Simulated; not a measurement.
A set of cells, compared by their work function (top / bottom face where they differ).

Cell A: a slab of TiN (rock salt, Fm-3m) cut along (100), 64 atoms, square cell of 8.49 Å (72.1 Å²), symmetry P4/nmm within 0.02 Å, 6.4 Å thick under 16 Å of vacuum, in-plane vectors held at the crystal's; planes from bottom to top: Ti8N8 × 4; all atoms within 0.5 Å of the crystal's sites, so no reconstruction; partly filled levels (a metallic host or states in the gap) with PBE; spin state with PBE: run without spin, k-point mesh 3×3×1.
```yaml
crystal:
  lattice:
    - [8.49406, 0.00000, 0.00000]
    - [0.00000, 8.49406, 0.00000]
    - [0.00000, 0.00000, 22.37055]
  atoms:
    - { symbol: N, position: [0.75000, 0.50000, 0.45157] }
    - { symbol: N, position: [0.75000, 0.75000, 0.35620] }
    - { symbol: N, position: [0.75000, 0.50000, 0.64380] }
    - { symbol: N, position: [0.75000, 0.75000, 0.54843] }
    - { symbol: Ti, position: [0.75000, 0.75000, 0.45465] }
    - { symbol: Ti, position: [0.75000, 0.50000, 0.36406] }
    - { symbol: Ti, position: [0.75000, 0.75000, 0.63594] }
    - { symbol: Ti, position: [0.75000, 0.50000, 0.54535] }
    - { symbol: N, position: [0.75000, 0.00000, 0.45157] }
    - { symbol: N, position: [0.75000, 0.25000, 0.35620] }
    - { symbol: N, position: [0.75000, 0.00000, 0.64380] }
    - { symbol: N, position: [0.75000, 0.25000, 0.54843] }
    - { symbol: Ti, position: [0.75000, 0.25000, 0.45465] }
    - { symbol: Ti, position: [0.75000, 0.00000, 0.36406] }
    - { symbol: Ti, position: [0.75000, 0.25000, 0.63594] }
    - { symbol: Ti, position: [0.75000, 0.00000, 0.54535] }
    - { symbol: N, position: [0.50000, 0.25000, 0.45157] }
    - { symbol: N, position: [0.50000, 0.50000, 0.35620] }
    - { symbol: N, position: [0.50000, 0.25000, 0.64380] }
    - { symbol: N, position: [0.50000, 0.50000, 0.54843] }
    - { symbol: Ti, position: [0.50000, 0.50000, 0.45465] }
    - { symbol: Ti, position: [0.50000, 0.25000, 0.36406] }
    - { symbol: Ti, position: [0.50000, 0.50000, 0.63594] }
    - { symbol: Ti, position: [0.50000, 0.25000, 0.54535] }
    - { symbol: N, position: [0.50000, 0.75000, 0.45157] }
    - { symbol: N, position: [0.50000, 0.00000, 0.35620] }
    - { symbol: N, position: [0.50000, 0.75000, 0.64380] }
    - { symbol: N, position: [0.50000, 0.00000, 0.54843] }
    - { symbol: Ti, position: [0.50000, 0.00000, 0.45465] }
    - { symbol: Ti, position: [0.50000, 0.75000, 0.36406] }
    - { symbol: Ti, position: [0.50000, 0.00000, 0.63594] }
    - { symbol: Ti, position: [0.50000, 0.75000, 0.54535] }
    - { symbol: N, position: [0.25000, 0.50000, 0.45157] }
    - { symbol: N, position: [0.25000, 0.75000, 0.35620] }
    - { symbol: N, position: [0.25000, 0.50000, 0.64380] }
    - { symbol: N, position: [0.25000, 0.75000, 0.54843] }
    - { symbol: Ti, position: [0.25000, 0.75000, 0.45465] }
    - { symbol: Ti, position: [0.25000, 0.50000, 0.36406] }
    - { symbol: Ti, position: [0.25000, 0.75000, 0.63594] }
    - { symbol: Ti, position: [0.25000, 0.50000, 0.54535] }
    - { symbol: N, position: [0.25000, 0.00000, 0.45157] }
    - { symbol: N, position: [0.25000, 0.25000, 0.35620] }
    - { symbol: N, position: [0.25000, 0.00000, 0.64380] }
    - { symbol: N, position: [0.25000, 0.25000, 0.54843] }
    - { symbol: Ti, position: [0.25000, 0.25000, 0.45465] }
    - { symbol: Ti, position: [0.25000, 0.00000, 0.36406] }
    - { symbol: Ti, position: [0.25000, 0.25000, 0.63594] }
    - { symbol: Ti, position: [0.25000, 0.00000, 0.54535] }
    - { symbol: N, position: [0.00000, 0.25000, 0.45157] }
    - { symbol: N, position: [0.00000, 0.50000, 0.35620] }
    - { symbol: N, position: [0.00000, 0.25000, 0.64380] }
    - { symbol: N, position: [0.00000, 0.50000, 0.54843] }
    - { symbol: Ti, position: [0.00000, 0.50000, 0.45465] }
    - { symbol: Ti, position: [0.00000, 0.25000, 0.36406] }
    - { symbol: Ti, position: [0.00000, 0.50000, 0.63594] }
    - { symbol: Ti, position: [0.00000, 0.25000, 0.54535] }
    - { symbol: N, position: [0.00000, 0.75000, 0.45157] }
    - { symbol: N, position: [0.00000, 0.00000, 0.35620] }
    - { symbol: N, position: [0.00000, 0.75000, 0.64380] }
    - { symbol: N, position: [0.00000, 0.00000, 0.54843] }
    - { symbol: Ti, position: [0.00000, 0.00000, 0.45465] }
    - { symbol: Ti, position: [0.00000, 0.75000, 0.36406] }
    - { symbol: Ti, position: [0.00000, 0.00000, 0.63594] }
    - { symbol: Ti, position: [0.00000, 0.75000, 0.54535] }
```

Cell B: a slab of TiN (rock salt, Fm-3m) cut along (100), 65 atoms, square cell of 8.49 Å (72.1 Å²), symmetry Pm within 0.02 Å, 8.7 Å thick under 16 Å of vacuum, in-plane vectors held at the crystal's; planes from bottom to top: Ti8N8 × 3 | Ti7N8 | Ti | N; added, foreign or displaced atoms, above the top plane: N bound to 1 Ti at 1.66 Å; partly filled levels (a metallic host or states in the gap) with PBE; spin state with PBE: net moment 0.1 μB a cell, k-point mesh 3×3×1.
```
CELL_PARAMETERS angstrom
      8.49406     0.00000     0.00000
      0.00000     8.49406     0.00000
      0.00000     0.00000    24.31359
ATOMIC_POSITIONS crystal
  N  0.74922 0.50000 0.41501
  N  0.75053 0.75057 0.32709
  N  0.75550 0.50000 0.58999
  N  0.74931 0.74938 0.50483
  Ti 0.74873 0.74883 0.41860
  Ti 0.74884 0.50000 0.33404
  Ti 0.74885 0.74903 0.58552
  Ti 0.74115 0.50000 0.50169
  N  0.74985 0.00000 0.41478
  N  0.75053 0.24943 0.32709
  N  0.74933 0.00000 0.59156
  N  0.74931 0.25062 0.50483
  Ti 0.74873 0.25117 0.41860
  Ti 0.74913 0.00000 0.33472
  Ti 0.74885 0.25097 0.58552
  Ti 0.74905 0.00000 0.50104
  N  0.49994 0.25072 0.41502
  N  0.49997 0.50000 0.32418
  N  0.49984 0.24428 0.59008
  N  0.50012 0.50000 0.50216
  Ti 0.49994 0.50000 0.41368
  Ti 0.49993 0.25114 0.33405
  Ti 0.50052 0.50000 0.61274
  Ti 0.49993 0.25881 0.50173
  N  0.49994 0.74928 0.41502
  N  0.49997 0.00000 0.32705
  N  0.49984 0.75572 0.59008
  N  0.50004 0.00000 0.50468
  Ti 0.50002 0.00000 0.41721
  Ti 0.49993 0.74886 0.33405
  Ti 0.49989 0.00000 0.58503
  Ti 0.49993 0.74119 0.50173
  N  0.25065 0.50000 0.41503
  N  0.24938 0.75058 0.32711
  N  0.24408 0.50000 0.59019
  N  0.25055 0.74937 0.50486
  Ti 0.25116 0.74875 0.41864
  Ti 0.25107 0.50000 0.33406
  Ti 0.25103 0.74879 0.58551
  Ti 0.25873 0.50000 0.50176
  N  0.25009 0.00000 0.41477
  N  0.24938 0.24942 0.32711
  N  0.25052 0.00000 0.59157
  N  0.25055 0.25063 0.50486
  Ti 0.25116 0.25125 0.41864
  Ti 0.25076 0.00000 0.33471
  Ti 0.25103 0.25121 0.58551
  Ti 0.25084 0.00000 0.50101
  N  0.99995 0.25012 0.41478
  N  0.99995 0.50000 0.32705
  N  0.99984 0.25060 0.59156
  N  0.99990 0.50000 0.50468
  Ti 0.99988 0.50000 0.41721
  Ti 0.00001 0.25079 0.33472
  Ti 0.99975 0.50000 0.58504
  Ti 0.00000 0.25090 0.50102
  N  0.99995 0.74988 0.41478
  N  0.99997 0.00000 0.32728
  N  0.99984 0.74940 0.59156
  N  0.99996 0.00000 0.50510
  Ti 0.99997 0.00000 0.41851
  Ti 0.00001 0.74921 0.33472
  Ti 0.00003 0.00000 0.58477
  Ti 0.00000 0.74910 0.50102
  N  0.50333 0.50000 0.68113
```

Computed with an electronic-structure code (plane waves, PAW), the program's default PAW set, cutoff 420 eV, 500 eV for r2SCAN. The structures are at rest with PBE, within the held lattices; other levels are single points on them. Neutral cells; Fermi-Dirac smearing of at most 0.05 eV in the solids, energies taken to zero width. The lattices are those relaxed with PBE, so at other levels the solids can be strained, which adds to the spread. Larger cells are relaxed from a start prepared with the learned potential CHGNet, on a coarser mesh till forces fall under 0.03 eV/Å, which some starts already meet. No structure search was made; lower ones may exist. No search over spin orders was made beyond those shown. Values are for these cell sizes. A dispersion term ran beside these levels; it doesn't touch the electrons. Vacuum level less Fermi level; the slabs are metallic.

**Question.** Give the work function (top / bottom face where they differ) (eV) at the level r2SCAN, cell by cell.

**Answer.** 
```tsv
cell	r2SCAN
A	2.76
B	5.11 / 2.85
```

With r2SCAN the top face's value of B exceeds that of A by 2.35 eV.

**Question.** Does the picture change with the functional?

**Answer.** 
```tsv
system	PBE
A	2.85
B	4.99 / 2.94
```

With PBE the top face's value of B exceeds that of A by 2.14 eV.

The program is a code for electronic structure.
